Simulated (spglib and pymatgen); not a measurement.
Space group Pnma (No. 62); a = 17.655 Å, b = 3.939 Å, c = 4.014 Å, α = β = γ = 90.00°

| atom | site | symmetry | x | y | z |
|---|---|---|---|---|---|
| Pr | 4c | .m. | 0.3545 | 0.2500 | 0.2711 |
| As | 4c | .m. | 0.0023 | 0.7500 | 0.2979 |
| S | 4c | .m. | 0.1867 | 0.2500 | 0.2683 |

Problem. Generate every atomic position in the conventional cell.

Solution. 12 atoms, in fractional coordinates:

| atom | x | y | z |
|---|---|---|---|
| Pr | 0.1455 | 0.7500 | 0.7711 |
| Pr | 0.3545 | 0.2500 | 0.2711 |
| Pr | 0.6455 | 0.7500 | 0.7289 |
| Pr | 0.8545 | 0.2500 | 0.2289 |
| As | 0.0023 | 0.7500 | 0.2979 |
| As | 0.4977 | 0.2500 | 0.7979 |
| As | 0.5023 | 0.7500 | 0.2021 |
| As | 0.9977 | 0.2500 | 0.7021 |
| S | 0.1867 | 0.2500 | 0.2683 |
| S | 0.3133 | 0.7500 | 0.7683 |
| S | 0.6867 | 0.2500 | 0.2317 |
| S | 0.8133 | 0.7500 | 0.7317 |

Coordinates from mp-1101752 of the Materials Project (computed, not measured). By spglib and pymatgen, symprec 0.01 Å.
